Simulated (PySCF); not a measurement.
Gas-phase reaction: 3 (CH₃)₃SiH ⇌ 3 (CH₃)₂SiH₂ + C₃H₆ (propylene)

Energies from PySCF (xtb for GFN2), thermal terms from the rigid-rotor harmonic-oscillator model, ideal gas at 1 bar. † marks an energy on the PBE0/def2-TZVP geometry and frequencies; other levels use their own. MP2 freezes the core. 6-31G* has spherical d functions here. All species are closed-shell singlets. MP2 isn't extrapolated to the basis-set limit; its ΔH°(298 K) is 193.5 kJ in def2-SVP and 218.9 kJ in def2-TZVPP. The harmonic model lacks anharmonicity and excited electronic states, which grow with temperature; levels with a mode under 35 cm⁻¹ are left out. Internal rotation in (CH₃)₃SiH, (CH₃)₂SiH₂, C₃H₆ (propylene) is treated as a harmonic vibration of one conformer, which makes the entropy rough.

| level | ΔE electronic, kJ | ΔH°(298 K), kJ | ΔS°(298 K), J/K | ΔG°(1200 K), kJ |
|---|---|---|---|---|
| GFN2-xTB | 66 | 41 | 150 | -131 |
| HF/6-31G* | 183 | 166 | 164 | -18 |
| MP2/def2-SVP† | 211 | 194 | 162 | 12 |
| MP2/def2-TZVPP† | 236 | 219 | 162 | 37 |
| PBE/def2-SVP | 206 | 189 | 161 | 9 |
| PBE/def2-TZVP† | 215 | 197 | 162 | 16 |
| LDA/def2-TZVP† | 253 | 236 | 162 | 54 |
| ωB97M-V/def2-TZVP† | 230 | 213 | 162 | 31 |
ΔH° is lowest at GFN2-xTB and highest at LDA/def2-TZVP†. No reference value is set beside these.
